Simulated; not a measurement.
**Gaps and decay in InP/GaSb stacks**

Wanted: band edges and complex bands along the stacking of InP/GaSb. The crystals are InP zinc blende(111) and GaSb zinc blende(111), on a common net of side 4.398 Å (+4.4 % and +0.0 % against typed lattice constants near PBE's). Layer spacings come from each crystal relaxed along the normal on that net, and the joins take the mean spacing. The stacks are then relaxed. The first steps treat the bulk crystals alone. r2SCAN has lattice constants of its own, so the true strain differs.

Calculated with an electronic-structure code; r2SCAN DFT, plane waves, PAW files, in the first sound run; inputs show where later runs differ.

## (1) The structure

It takes space group R3m (No. 160, trigonal). The conventional cell has a = 4.398 Å, b = 4.398 Å, c = 10.008 Å, α = 90.00°, β = 90.00°, γ = 120.00°. Nearest to In lie 4 P at 2.50 to 2.67 Å. P has 4 In at 2.50 to 2.67 Å nearest. Farther neighbours are not listed.

## (2) Relaxing along the normal, strain 0.0436, crystal InP zinc blende(111)

The crystal is held to the common net and relaxed along the normal.

Contents of input.yaml:

```yaml
crystal:
  lattice:
    - [4.398, 0.0, 0.0]
    - [-2.199, 3.8087797258, 0.0]
    - [0.0, 0.0, 10.0081396602]
  atoms:
    - { symbol: In, position: [0.0, 0.0, 0.0] }
    - { symbol: P, position: [0.0, 0.0, 0.25] }
    - { symbol: In, position: [0.3333333333, 0.6666666667, 0.3333333333] }
    - { symbol: P, position: [0.3333333333, 0.6666666667, 0.5833333333] }
    - { symbol: In, position: [0.6666666667, 0.3333333333, 0.6666666667] }
    - { symbol: P, position: [0.6666666667, 0.3333333333, 0.9166666667] }
kpoints:
  mp_grid: { grid: [6, 6, 4] }
scf:
  occupations: { method: fixed }
  max_iter: 120
hamiltonian:
  xc: r2scan
output: {}
relax:
  f_tol: 0.01
  max_steps: 40
  cell: { fix: [a, b, angles] }
```

Command:

```
> dft run input.yaml --threads 4 --pin off --max-ram 8192MiB --backend cpu --events-out ev --progress --plain --runs-dir out
```

Numbers of over 12 decimals in the logs are rounded to 6 here.

The program printed:

```text
Engine: dft, aarch64-unknown-linux-gnu
Pseudopotentials: kind: paw
Pseudopotential: In, paw, valence charge 13, recommended cutoff 500 eV (meta_gga), In.paw
Pseudopotential: P, paw, valence charge 5, recommended cutoff 500 eV (meta_gga), P.paw
Functional definition: r2SCAN
  parameter k0 = 0.174
  parameter k1 = 0.065
  parameter a1 = 4.9479
  exchange = r2scan_x(k0 = k0, k1 = k1, a1 = a1)
  correlation = r2scan_c
Crystal: 6 atoms, lattice volume = 167.646 Å³
Basis set: ecut = 500 eV, 4177 PW (Γ), exchange–correlation on 144×144×300 points (64 copies of the dense FFT grid, shifted against one another)
Bands: 33, of which v1, the nominal top of the filled ones, is band 27 counted from 1 (26 counted from 0)
Symmetry: 18 space group operations
Space group: R3m (ITA 160), of the structure as read, at distance tolerance 5.5e-5 Å
k-points: 24 of 144 (time reversal used)
Non-local potential: In, projectors of the file, l = 0: 2, l = 1: 2, l = 2: 2, l = 3: 2
Non-local potential: P, projectors of the file, l = 0: 2, l = 1: 2, l = 2: 2
PAW form: soft (Blöchl's): semilocal exchange-correlation on the pseudo side does not see the compensation charge
PAW frozen core: In, regenerated for the run's functional (the file was generated under x = pbe(κ = 0.804, μ = 0.219515), c = pbe(β = 0.066725))
PAW frozen core: P, regenerated for the run's functional (the file was generated under x = pbe(κ = 0.804, μ = 0.219515), c = pbe(β = 0.066725))
PAW one-centre angular grid: In, 590 points (default); XC on 289 of its mesh's 2783 points in the sphere
PAW one-centre angular grid: P, 302 points (default); XC on 160 Gauss nodes
Initial density: superposition of atomic densities (neutral atoms: chi_scale 0, normalization atom), corrected by the library's trained network
Initial wavefunctions: pseudopotential atomic-orbital guess
Functional: x = r2scan, c = r2scan; τ floored in thin density (d = 2e-4 eV/Å³)
SCF iter   1: F=—  HF=-19114.779467 eV  |F-HF|=—  |Δ(HF+E_count)|=         —  Δρ=6.41e-3  dr2=5.16e-2  dr2_τ=2.39e-2  ethr=1.77e-3  ⟨swp⟩=5.2  Hψ=3207  notcnv=0  defer=75
preconditioner: auto → Resta (q_TF=auto, 2.259 Å⁻¹)  ε∞=3.4  [insulator: Δε(μ)=0.479 eV  Ē_g=13.662 eV  n_scr=36 (ndim 8)  ℏωp=21.1 eV  f_vac=0.040  ε∞_Penn≈3.4]
SCF iter   2: F=—  HF=-19114.791884 eV  |F-HF|=—  |Δ(HF+E_count)|=   1.24e-2  Δρ=2.55e-3  dr2=7.63e-3  dr2_τ=2.82e-4  ethr=9.55e-5  ⟨swp⟩=3.0  Hψ=1731  notcnv=0  defer=89
SCF iter   3: F=—  HF=-19114.792264 eV  |F-HF|=—  |Δ(HF+E_count)|=   3.80e-4  Δρ=8.42e-4  dr2=1.16e-3  dr2_τ=2.32e-5  ethr=1.41e-5  ⟨swp⟩=2.8  Hψ=1184  notcnv=0  defer=65
automatic band count: iteration 3 solves 32 bands in place of 33: the levels show a gap, and the empty bands left out lie too high to hold charge; the band table lists the bands solved (type scf.n_extra_bands for more)
SCF iter   4: F=—  HF=-19114.792502 eV  |F-HF|=—  |Δ(HF+E_count)|=   2.38e-4  Δρ=1.02e-4  dr2=2.31e-5  dr2_τ=5.28e-7  ethr=2.14e-6  ⟨swp⟩=2.4  Hψ=1187  notcnv=0  defer=65
SCF iter   5: F=—  HF=-19114.792449 eV  |F-HF|=—  |Δ(HF+E_count)|=   5.25e-5  Δρ=2.85e-5  dr2=1.33e-6  dr2_τ=8.13e-8  ethr=4.28e-8  ⟨swp⟩=2.0  Hψ=1391  notcnv=0  defer=60
SCF iter   6: F=-19114.792449 eV  HF=-19114.792449 eV  |F-HF|=4.14e-8  |Δ(HF+E_count)|=   1.22e-7  Δρ=6.50e-6  dr2=8.87e-8  dr2_τ=5.77e-9  ethr=1.85e-10  ⟨swp⟩=5.9  Hψ=3139  notcnv=0
SCF 1 converged in 6 iterations: F = -19114.792449 eV  dr2 = 8.87e-8
  greatest PAW one-centre occupation: 0.982 electrons in one spin orbital (limit 2), on the In atom at site 4 (counted from 0), in its partial waves of l = 2
relax step   1: F+E_penalty+E_count = -19114.79244937 eV  Δ(F+E_penalty+E_count) = +0.000e0 eV  max|allowed force component| = 5.747e-1 eV/Å  Δτ_max = 0.0000 Å  P = -4.069 GPa  Ω = 167.646 Å³  fix = [a, b, alpha, beta, gamma]  reactions: a -6.891, b -6.891 GPa  (6 SCF iters, dr2 threshold 1.00e-7 eV, accepted)
Crystal: 6 atoms, lattice volume = 163.930 Å³
Basis set: ecut = 500 eV, 4091 PW (Γ), exchange–correlation on 144×144×300 points (64 copies of the dense FFT grid, shifted against one another)
Initial density: handed on by an earlier stage of this run
Initial wavefunctions: those handed on with the density
iter 1 solved again at ethr=5.02e-5 eV; its pass at ethr=3.10e-3 eV (dr2=2.71e-2 eV) is discarded
SCF iter   1: F=—  HF=-19114.570653 eV  |F-HF|=—  |Δ(HF+E_count)|=         —  Δρ=5.13e-3  dr2=2.83e-2  dr2_τ=2.64e-1  ethr=5.02e-5  ⟨swp⟩=2.2  Hψ=3586  notcnv=0  defer=40
automatic band count: iteration 1 solves 31 bands in place of 33: the levels show a gap, and the empty bands left out lie too high to hold charge; the band table lists the bands solved (type scf.n_extra_bands for more)
preconditioner: auto → Resta (q_TF=auto, 2.267 Å⁻¹)  ε∞=3.7  [insulator: Δε(μ)=0.360 eV  Ē_g=13.063 eV  n_scr=36 (ndim 8)  ℏωp=21.3 eV  f_vac=0.020  ε∞_Penn≈3.7]
SCF iter   2: F=—  HF=-19114.836438 eV  |F-HF|=—  |Δ(HF+E_count)|=   2.66e-1  Δρ=2.23e-3  dr2=7.77e-3  dr2_τ=4.16e-4  ethr=5.02e-5  ⟨swp⟩=4.4  Hψ=1751  notcnv=0  defer=40
SCF iter   3: F=—  HF=-19114.837335 eV  |F-HF|=—  |Δ(HF+E_count)|=   8.97e-4  Δρ=1.21e-3  dr2=2.56e-3  dr2_τ=3.62e-5  ethr=1.44e-5  ⟨swp⟩=2.0  Hψ=839  notcnv=0  defer=40
SCF iter   4: F=—  HF=-19114.837889 eV  |F-HF|=—  |Δ(HF+E_count)|=   5.54e-4  Δρ=1.76e-4  dr2=6.33e-5  dr2_τ=2.80e-6  ethr=4.74e-6  ⟨swp⟩=2.1  Hψ=1079  notcnv=0  defer=40
SCF iter   5: F=—  HF=-19114.837860 eV  |F-HF|=—  |Δ(HF+E_count)|=   2.89e-5  Δρ=5.81e-5  dr2=5.40e-6  dr2_τ=1.71e-7  ethr=1.17e-7  ⟨swp⟩=2.0  Hψ=1392  notcnv=0  defer=37
SCF iter   6: F=-19114.837865 eV  HF=-19114.837865 eV  |F-HF|=4.24e-8  |Δ(HF+E_count)|=   5.32e-6  Δρ=1.27e-5  dr2=2.16e-7  dr2_τ=1.55e-8  ethr=1.11e-9  ⟨swp⟩=4.2  Hψ=3511  notcnv=0
SCF 2 converged in 6 iterations: F = -19114.837865 eV  dr2 = 2.16e-7
relax step   2: F+E_penalty+E_count = -19114.83786537 eV  Δ(F+E_penalty+E_count) = -4.542e-2 eV  max|allowed force component| = 1.201e-1 eV/Å  Δτ_max = 0.0597 Å  P = -3.549 GPa  Ω = 163.930 Å³  energy of the carried Pulay correction = +3.117e-4 eV  fix = [a, b, alpha, beta, gamma]  reactions: a -5.865, b -5.865 GPa  (6 SCF iters, dr2 threshold 6.00e-7 eV, accepted)
Crystal: 6 atoms, lattice volume = 166.412 Å³
Basis set: ecut = 500 eV, 4141 PW (Γ), exchange–correlation on 144×144×300 points (64 copies of the dense FFT grid, shifted against one another)
iter 1 solved again at ethr=6.17e-6 eV; its pass at ethr=3.10e-3 eV (dr2=3.33e-3 eV) is discarded
SCF iter   1: F=—  HF=-19114.814798 eV  |F-HF|=—  |Δ(HF+E_count)|=         —  Δρ=1.68e-3  dr2=3.49e-3  dr2_τ=2.86e-2  ethr=6.17e-6  ⟨swp⟩=3.5  Hψ=4096  notcnv=0  defer=42
automatic band count: iteration 1 solves 31 bands in place of 33: the levels show a gap, and the empty bands left out lie too high to hold charge; the band table lists the bands solved (type scf.n_extra_bands for more)
preconditioner: auto → Resta (q_TF=auto, 2.262 Å⁻¹)  ε∞=3.6  [insulator: Δε(μ)=0.433 eV  Ē_g=13.040 eV  n_scr=36 (ndim 8)  ℏωp=21.2 eV  f_vac=0.027  ε∞_Penn≈3.6]
SCF iter   2: F=—  HF=-19114.853543 eV  |F-HF|=—  |Δ(HF+E_count)|=   3.87e-2  Δρ=8.68e-4  dr2=1.75e-3  dr2_τ=4.18e-5  ethr=6.17e-6  ⟨swp⟩=4.2  Hψ=1734  notcnv=0  defer=41
SCF iter   3: F=—  HF=-19114.853406 eV  |F-HF|=—  |Δ(HF+E_count)|=   1.37e-4  Δρ=4.67e-4  dr2=4.61e-4  dr2_τ=7.94e-6  ethr=3.24e-6  ⟨swp⟩=2.2  Hψ=989  notcnv=0  defer=40
SCF iter   4: F=—  HF=-19114.853394 eV  |F-HF|=—  |Δ(HF+E_count)|=   1.26e-5  Δρ=7.87e-5  dr2=1.39e-5  dr2_τ=4.59e-7  ethr=8.54e-7  ⟨swp⟩=2.0  Hψ=1036  notcnv=0  defer=39
SCF iter   5: F=—  HF=-19114.853403 eV  |F-HF|=—  |Δ(HF+E_count)|=   9.52e-6  Δρ=2.48e-5  dr2=1.15e-6  dr2_τ=3.07e-8  ethr=2.57e-8  ⟨swp⟩=2.0  Hψ=1384  notcnv=0  defer=42
SCF iter   6: F=-19114.853404 eV  HF=-19114.853404 eV  |F-HF|=1.38e-8  |Δ(HF+E_count)|=   7.77e-7  Δρ=8.83e-6  dr2=1.04e-7  dr2_τ=2.65e-9  ethr=1.11e-9  ⟨swp⟩=5.0  Hψ=3002  notcnv=0
SCF 3 converged in 6 iterations: F = -19114.853404 eV  dr2 = 1.04e-7
relax step   3: F+E_penalty+E_count = -19114.85340417 eV  Δ(F+E_penalty+E_count) = -1.554e-2 eV  max|allowed force component| = 1.871e-2 eV/Å  Δτ_max = 0.0180 Å  P = -4.194 GPa  Ω = 166.412 Å³  energy of the carried Pulay correction = +1.028e-4 eV  fix = [a, b, alpha, beta, gamma]  reactions: a -6.285, b -6.285 GPa  (6 SCF iters, dr2 threshold 6.00e-7 eV, accepted)
[...]
relax step   4: F+E_penalty+E_count = -19114.85348630 eV  Δ(F+E_penalty+E_count) = -8.213e-5 eV  max|allowed force component| = 8.507e-6 eV/Å  Δτ_max = 0.0018 Å  P = -4.212 GPa  Ω = 166.522 Å³  energy of the carried Pulay correction = +9.360e-5 eV  fix = [a, b, alpha, beta, gamma]  reactions: a -6.315, b -6.315 GPa  (5 SCF iters, dr2 threshold 2.19e-8 eV, accepted)
Initial wavefunctions: pseudopotential atomic-orbital guess (no wavefunctions were taken with the density)
iter 1 solved again at ethr=5.63e-8 eV; its pass at ethr=3.10e-3 eV (dr2=3.04e-5 eV) is discarded
SCF iter   1: F=—  HF=-19114.853452 eV  |F-HF|=—  |Δ(HF+E_count)|=         —  Δρ=6.14e-6  dr2=1.40e-8  dr2_τ=4.49e-8  ethr=5.63e-8  ⟨swp⟩=4.1  Hψ=5743  notcnv=0  defer=92
preconditioner: auto → Resta (q_TF=auto, 2.261 Å⁻¹)  ε∞=3.4  [insulator: Δε(μ)=0.408 eV  Ē_g=13.595 eV  n_scr=36 (ndim 8)  ℏωp=21.1 eV  f_vac=0.026  ε∞_Penn≈3.4]
SCF iter   2: F=—  HF=-19114.853390 eV  |F-HF|=—  |Δ(HF+E_count)|=   6.25e-5  Δρ=3.18e-6  dr2=3.96e-9  dr2_τ=1.66e-9  ethr=2.59e-11  ⟨swp⟩=3.4  Hψ=1631  notcnv=0  defer=85
SCF iter   3: F=—  HF=-19114.853390 eV  |F-HF|=—  |Δ(HF+E_count)|=   1.60e-8  Δρ=7.23e-7  dr2=4.95e-10  dr2_τ=1.66e-10  ethr=7.33e-12  ⟨swp⟩=2.0  Hψ=1065  notcnv=0  defer=85
SCF iter   4: F=-19114.853390 eV  HF=-19114.853390 eV  |F-HF|=4.37e-11  |Δ(HF+E_count)|=   1.03e-9  Δρ=1.71e-7  dr2=4.52e-11  dr2_τ=5.35e-12  ethr=1.00e-12  ⟨swp⟩=3.8  Hψ=3415  notcnv=0
SCF 5 converged in 4 iterations: F = -19114.853390 eV  dr2 = 4.52e-11
relax step   5: F+E_penalty+E_count = -19114.85338985 eV  Δ(F+E_penalty+E_count) = +9.645e-5 eV  max|allowed force component| = 6.603e-7 eV/Å  Δτ_max = 0.0000 Å  P = -4.213 GPa  Ω = 166.522 Å³  fix = [a, b, alpha, beta, gamma]  reactions: a -6.316, b -6.316 GPa  stress off target by 6.78e-3 GPa on what of the cell is left free  SCF on the basis re-selected at this cell (its energy is not comparable with the rows above)  (4 SCF iters)
basis re-selected at this cell: Δ(F+E_penalty+E_count) = +9.645e-5 eV, ΔP = -0.001 GPa vs the last step (what re-selecting the basis moved, of the pressure what is left beyond the Pulay correction that the steps carried, after the strain that the cell walked since its last selection, with what the two solves' SCF thresholds leave and, on support functions, any second-order correction that the steps lacked; it is no m [...]
SCF converged after 4 iterations
Free energy (F): -19114.853390 eV
Harris-Foulkes:  -19114.853390 eV  (|F-HF|=4.37e-11)
Internal energy: -19114.853390 eV  (E = F + TS)
E sigma→0 (E₀):  -19114.853390 eV
Fermi energy:    5.789791 eV
--- Per-component energies (eV) ---
  E_band       = -237.452760
  E_kinetic    = 930.974044
  E_local      = -4373.732818  (includes V_loc(G=0)·N_el)
  E_nonlocal   = 1203.781663
  E_hartree    = 1722.935189
  E_xc         = -772.945298
  E_vxc        = -508.104103  (∫ρ·V_xc dr)
  E_paw        = -14283.761540  (= ΣΔE_a)
  E_vpaw       = -966.782424  (= ΣTr[D̂ρ^β])
  E_aug_tail   = 0.000025  (compensation charges beyond the density's cutoff)
  E_vtau       = 30.540503  (kinetic-family band-sum trace: ∫τ·v_τ [+ j·A + Jᵃ·Aᵃ] dr)
  E_ewald      = -3544.728766
  E_core_change = 2.624111  (= ΣΔE_core)
  E_smearing   = -0.000000  (= −TS)
  E_closure    = 0.000000  (closes the sum)
  Σ components = -19114.853390   (vs F -19114.853390, Δ=0.00e0)
--- Forces (eV/Å), atoms counted from 1 ---
  atom   1  In    -0.00000000     0.00000000     0.00000016
  atom   2  P     -0.00000000    -0.00000000     0.00000148
  atom   3  In     0.00000000     0.00000000     0.00000016
  atom   4  P     -0.00000000    -0.00000000     0.00000148
  atom   5  In     0.00000000     0.00000000     0.00000016
  atom   6  P     -0.00000000    -0.00000000     0.00000148
  max |Σ_I F_I| component: 4.94e-6 eV/Å
--- Stress (GPa, compression-positive) ---
       -6.315613      -0.000000      -0.000000
        0.000000      -6.315613       0.000000
       -0.000000       0.000000      -0.006779
  P = ⅓ Tr σ = -4.2127 GPa (-42.127 kbar)
--- Relaxed structure (4 steps of the walk, 4 accepted, 1 SCFs on fresh bases) ---
  F+E_penalty+E_count = -19114.85338985 eV   max|allowed force component| = 6.603e-7 eV/Å   (the final SCF, on the basis selected at the relaxed cell)
  cell:  # Å, volume = 166.5220 Å³
    - [4.398000, 0, 0]
    - [-2.199000, 3.808780, 0]
    - [0, 0, 9.941011]
  atoms:
    - { symbol: In, position: [-1.00877657123582e-18, 0, -0.00399288] }
    - { symbol: P, position: [1.0087765712358196e-18, 0, 0.253993] }
    - { symbol: In, position: [0.333333, 0.666667, 0.329340] }
    - { symbol: P, position: [0.333333, 0.666667, 0.587326] }
    - { symbol: In, position: [0.666667, 0.333333, 0.662674] }
    - { symbol: P, position: [0.666667, 0.333333, 0.920660] }
```

It took 22 s on 4 threads of Arm Neoverse V2, shared host; peak memory 0.81 GiB.

Step by step:

```
step  energy less that of the first step (eV)  largest force component (eV/Å)  pressure (GPa)  volume (Å³)
   1                                   0.0000                          0.5747           -4.07       167.65
   2                                  -0.0454                          0.1201           -3.55       163.93
   3                                  -0.0610                          0.0187           -4.19       166.41
   4                                  -0.0610                          0.0000           -4.21       166.52
  5*                                  -0.0609                          0.0000           -4.21       166.52
```

Relaxation steps marked * repeat the geometry before them on a plane-wave basis chosen anew for their cell, so energy and pressure can jump there.

The run keeps the 18 symmetry operations that it works with, so distortions that break them were not tested.

```
conventional cell, symmetrised  before  after  change
                         a (Å)   4.398  4.398  -0.0 %
                         b (Å)   4.398  4.398  -0.0 %
                         c (Å)  10.008  9.941  -0.7 %
              volume (Å³/atom)   27.94  27.75  -0.7 %
```

The atoms that moved most (Å, as changes of fractional coordinates times the final cell):

```
atom     dx     dy      dz  length
 In5  0.000  0.000  -0.040   0.040
  P4  0.000  0.000   0.040   0.040
  P6  0.000  0.000   0.040   0.040
 In1  0.000  0.000  -0.040   0.040
 In3  0.000  0.000  -0.040   0.040
  P2  0.000  0.000   0.040   0.040
```

The relaxed structure:

```cif
data_structure
_symmetry_space_group_name_H-M 'P 1'
_symmetry_Int_Tables_number 1
_cell_length_a 4.3980
_cell_length_b 4.3980
_cell_length_c 9.9410
_cell_angle_alpha 90.000
_cell_angle_beta 90.000
_cell_angle_gamma 120.000
_cell_volume 166.52
loop_
_atom_site_label
_atom_site_type_symbol
_atom_site_fract_x
_atom_site_fract_y
_atom_site_fract_z
_atom_site_occupancy
In1 In 0.00000 0.00000 0.99601 1
P2 P 0.00000 0.00000 0.25399 1
In3 In 0.33333 0.66667 0.32934 1
P4 P 0.33333 0.66667 0.58733 1
In5 In 0.66667 0.33333 0.66267 1
P6 P 0.66667 0.33333 0.92066 1
```

Numbers from this step:

- free energy: -19114.8534 eV
- Fermi energy: 5.790 eV
- pressure: -4.213 GPa

The cell shrank by 0.7 % in volume. From the first step to the last the energy fell by 0.061 eV, across changes of basis, and the largest move was 0.040 Å (In5 and 5 other atoms alike).

## (3) The bulk crystal and its band edges, strain 0.0436, crystal InP zinc blende(111)

The band edges of this cell are searched, off the mesh as well.

Contents of input.yaml:

```yaml
crystal:
  lattice:
    - [4.398, 0.0, 0.0]
    - [-2.199, 3.8087797258, 0.0]
    - [0.0, 0.0, 9.9410113785]
  atoms:
    - { symbol: In, position: [0.0, 0.0, -0.0039928834] }
    - { symbol: P, position: [0.0, 0.0, 0.2539928834] }
    - { symbol: In, position: [0.3333333333, 0.6666666667, 0.32934045] }
    - { symbol: P, position: [0.3333333333, 0.6666666667, 0.5873262167] }
    - { symbol: In, position: [0.6666666667, 0.3333333333, 0.6626737833] }
    - { symbol: P, position: [0.6666666667, 0.3333333333, 0.92065955] }
kpoints:
  mp_grid: { grid: [6, 6, 4] }
  band_path: { path: [VBM, CBM], npoints: 24 }
scf:
  occupations: { method: fixed }
  max_iter: 120
hamiltonian:
  xc: r2scan
output:
  eigenvalues: true
checkpoint:
  write: InP.run
  compress: false
  write_wavefunctions: false
```

The program printed:

```text
[...]
Crystal: 6 atoms, lattice volume = 166.522 Å³
Basis set: ecut = 500 eV, 4141 PW (Γ), exchange–correlation on 144×144×300 points (64 copies of the dense FFT grid, shifted against one another)
Bands: 33, of which v1, the nominal top of the filled ones, is band 27 counted from 1 (26 counted from 0)
Symmetry: 18 space group operations
[...]
k-points: 24 of 144 (time reversal used)
[...]
SCF iter   1: F=—  HF=-19114.840060 eV  |F-HF|=—  |Δ(HF+E_count)|=         —  Δρ=6.41e-3  dr2=5.05e-2  dr2_τ=2.36e-2  ethr=1.77e-3  ⟨swp⟩=5.3  Hψ=3236  notcnv=0  defer=75
[...]
SCF iter   6: F=-19114.853390 eV  HF=-19114.853390 eV  |F-HF|=4.25e-8  |Δ(HF+E_count)|=   8.54e-8  Δρ=6.24e-6  dr2=8.53e-8  dr2_τ=6.09e-9  ethr=1.85e-10  ⟨swp⟩=11.5  Hψ=3653  notcnv=0
SCF 1 converged in 6 iterations: F = -19114.853390 eV  dr2 = 8.53e-8
[...]
NSCF: frozen V_eff on 34 k-points
[...]
SCF converged after 6 iterations
Free energy (F): -19114.853390 eV
[...]
Internal energy: -19114.853390 eV  (E = F + TS)
E sigma→0 (E₀):  -19114.853390 eV
Fermi energy:    5.789820 eV
[...]
--- Band table (eV; the first three rows and the last of 24) ---
  k-point 0: bands = [... 23 lower, 4.7034, 5.5230, 5.5230, 5.7898, 6.1975, 6.8346, 6.8346, 9.8060, ... 2 higher]
  k-point 1: bands = [... 23 lower, 4.9316, 4.9406, 5.4281, 5.4281, 6.6654, 6.8090, 7.0572, 9.9523, ... 2 higher]
  k-point 2: bands = [... 23 lower, 5.1978, 5.1978, 5.1978, 5.1978, 6.6053, 7.1484, 7.1484, 10.2766, ... 2 higher]
  k-point 23: bands = [... 23 lower, 2.9039, 3.9148, 3.9148, 3.9148, 9.7451, 9.7451, 9.7451, 10.3923, ... 2 higher]
```

It took 24 s on 4 threads; peak memory 0.78 GiB; 93 s of CPU time.

Numbers from this step:

```yaml
gap_on_the_k_mesh: 0.4077 eV
gap_on_path: 0.3693 eV, by band count; negative where bands overlap
edge_places_on_path: 0, 0.06328 1/A along the path
```

The electronic bands at the labelled points (eV, zero at the Fermi level (highest filled level under fixed occupations); # counts the bands kept):

```
  point     #5     #6     #7     #8    #9   #10   #11   #12
    VBM  -1.06  -1.05  -0.56  -0.29  0.04  0.62  1.15  1.15
halfway  -1.06  -1.06  -0.36  -0.27  0.02  0.47  1.07  1.07
    CBM  -1.09  -1.09  -0.27  -0.27  0.00  0.41  1.04  1.04
```

The searched edges give 0.369 eV, under the 0.408 eV of the mesh, which misses an edge.

[end of part 1 of 5]

[Logs are printed without paths, hosts, clocks, repeated set-up lines and the standing remarks that a program may print on its own settings, such as how far it seeks lower states.]

[Hosts, paths, dates, database ids (printed as entryN), source tags and the programs' standing remarks are cut or masked in the printed files.]
